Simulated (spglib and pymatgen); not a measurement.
Consider the following.

```xyz
24
Lattice="9.0117 0.0000 0.0000 0.0000 6.2640 0.0000 0.0000 0.0000 4.7687" Properties=species:S:1:pos:R:3 pbc="T T T"
Cr     0.0000     3.1320     0.0000
Cr     4.5059     3.1320     2.3844
Cr     4.5059     0.0000     2.3844
Cr     0.0000     0.0000     0.0000
As     1.6391     1.5660     2.4912
As     7.3727     4.6980     2.2775
As     2.8668     4.6980     0.1069
As     6.1449     1.5660     4.6618
O      3.3687     6.1233     0.8304
O      5.6430     0.1406     3.9383
O      1.1372     0.1406     3.2148
O      7.8745     6.1233     1.5539
O      7.8745     3.2726     1.5539
O      1.1372     2.9914     3.2148
O      5.6430     2.9914     3.9383
O      3.3687     3.2726     0.8304
O      1.0266     1.5660     0.8703
O      7.9851     4.6980     3.8984
O      3.4792     4.6980     3.2546
O      5.5325     1.5660     1.5141
O      3.3507     1.5660     2.8196
O      5.6610     4.6980     1.9491
O      1.1551     4.6980     0.4353
O      7.8566     1.5660     4.3334
```

**Question.** What is the symmetry of this crystal? Give space group, standard cell and sites.

**Answer.** Orthorhombic, point group mmm, Pearson symbol oP24; the primitive cell holds 24 atoms. Sites, in one of the equivalent choices of origin:

Space group Pnma (No. 62); a = 9.0117 Å, b = 6.2640 Å, c = 4.7687 Å, α = β = γ = 90.00°

| atom | site | symmetry | x | y | z |
|---|---|---|---|---|---|
| Cr | 4a | -1 | 0.0000 | 0.0000 | 0.0000 |
| As | 4c | .m. | 0.1819 | 0.2500 | 0.5224 |
| O | 8d | 1 | 0.1262 | 0.0224 | 0.6741 |
| O | 4c | .m. | 0.1139 | 0.2500 | 0.1825 |
| O | 4c | .m. | 0.1282 | 0.7500 | 0.0913 |

Coordinates from mp-19077 of the Materials Project (computed, not measured). By spglib and pymatgen, symprec 0.01 Å.
